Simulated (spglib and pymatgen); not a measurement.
Space group P6₃/mmc (No. 194); a = b = 7.1638 Å, c = 5.6785 Å, α = β = 90.00°, γ = 120.00°

```json
[
 {"atom": "Pr", "site": "2d", "symmetry": "-6m2", "x": "0.6667", "y": "0.3333", "z": "0.2500"},
 {"atom": "Lu", "site": "6h", "symmetry": "mm2", "x": "0.1634", "y": "0.3268", "z": "0.2500"}
]
```

The cell is strained by -2 % along [111]; perpendicular directions and fractional coordinates are kept.

### Question
Give the symmetry of the changed crystal and its independent sites.

### Answer
Monoclinic, point group 2/m (order 4, from 24), Pearson symbol mS16. Geometry alone; nothing is said of energy. Sites in one of the equivalent settings:

Space group C2/c (No. 15); a = 7.076 Å, b = 12.408 Å, c = 5.635 Å, α = γ = 90.00°, β = 91.13°

```json
[
 {"atom": "Pr", "site": "4e", "symmetry": "2", "x": "0.0000", "y": "0.6667", "z": "0.2500"},
 {"atom": "Lu", "site": "8f", "symmetry": "1", "x": "0.2549", "y": "0.4183", "z": "0.2500"},
 {"atom": "Lu", "site": "4e", "symmetry": "2", "x": "0.0000", "y": "0.1634", "z": "0.2500"}
]
```

Coordinates from mp-978088 of the Materials Project (computed, not measured). Analysis: spglib and pymatgen, 0.01 Å.
